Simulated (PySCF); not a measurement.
Gas-phase reaction: Si₂O₂ + O₂ + 6 Si(OH)₄ ⇌ 4 Si₂O(OH)₆

Method: PySCF energies plus ideal-gas RRHO corrections (1 bar). † marks an energy on the PBE0/def2-TZVP geometry and frequencies; other levels use their own. MP2 and CCSD(T) freeze the core. 6-31G* has spherical d functions here. Open shells (unrestricted): O₂ (multiplicity 3); the rest are closed-shell singlets. B3LYP is the form with VWN-RPA correlation. No R ln 2 is added for the mirror-image form of Si₂O(OH)₆. Si₂O₂, Si₂O(OH)₆: computed as isolated molecules; such fragments, hydroxides, amides, oligomers or adducts are transient or little studied in the gas. MP2 isn't extrapolated to the basis-set limit; its ΔH°(298 K) is -1373.4 kJ in def2-SVP and -1431.2 kJ in def2-TZVPP. CCSD(T) isn't extrapolated to the basis-set limit. The harmonic model lacks anharmonicity and excited electronic states, which grow with temperature; levels with a mode under 35 cm⁻¹ are left out. Internal rotation in Si(OH)₄, Si₂O(OH)₆ is treated as a harmonic vibration of one conformer, which makes the entropy rough.

```json
[
 {"level": "B3LYP/6-31G*", "ΔE electronic, kJ": "-1308", "ΔH°(298 K), kJ": "-1272", "ΔS°(298 K), J/K": "-676", "ΔG°(2500 K), kJ": "288"},
 {"level": "BLYP/def2-TZVP†", "ΔE electronic, kJ": "-1218", "ΔH°(298 K), kJ": "-1184", "ΔS°(298 K), J/K": "-644", "ΔG°(2500 K), kJ": "288"},
 {"level": "CCSD(T)/def2-SVP†", "ΔE electronic, kJ": "-1351", "ΔH°(298 K), kJ": "-1316", "ΔS°(298 K), J/K": "-644", "ΔG°(2500 K), kJ": "156"},
 {"level": "HF/6-31G*", "ΔE electronic, kJ": "-1329", "ΔH°(298 K), kJ": "-1295", "ΔS°(298 K), J/K": "-633", "ΔG°(2500 K), kJ": "146"},
 {"level": "MP2/def2-SVP†", "ΔE electronic, kJ": "-1408", "ΔH°(298 K), kJ": "-1373", "ΔS°(298 K), J/K": "-644", "ΔG°(2500 K), kJ": "99"},
 {"level": "MP2/def2-TZVPP†", "ΔE electronic, kJ": "-1465", "ΔH°(298 K), kJ": "-1431", "ΔS°(298 K), J/K": "-644", "ΔG°(2500 K), kJ": "41"},
 {"level": "PBE0/def2-TZVP", "ΔE electronic, kJ": "-1356", "ΔH°(298 K), kJ": "-1322", "ΔS°(298 K), J/K": "-644", "ΔG°(2500 K), kJ": "150"},
 {"level": "r2SCAN/def2-TZVP†", "ΔE electronic, kJ": "-1420", "ΔH°(298 K), kJ": "-1386", "ΔS°(298 K), J/K": "-644", "ΔG°(2500 K), kJ": "86"},
 {"level": "ωB97X-V/def2-TZVP†", "ΔE electronic, kJ": "-1415", "ΔH°(298 K), kJ": "-1381", "ΔS°(298 K), J/K": "-644", "ΔG°(2500 K), kJ": "91"}
]
```
ΔH° is lowest at MP2/def2-TZVPP† and highest at BLYP/def2-TZVP†. No reference value is set beside these.
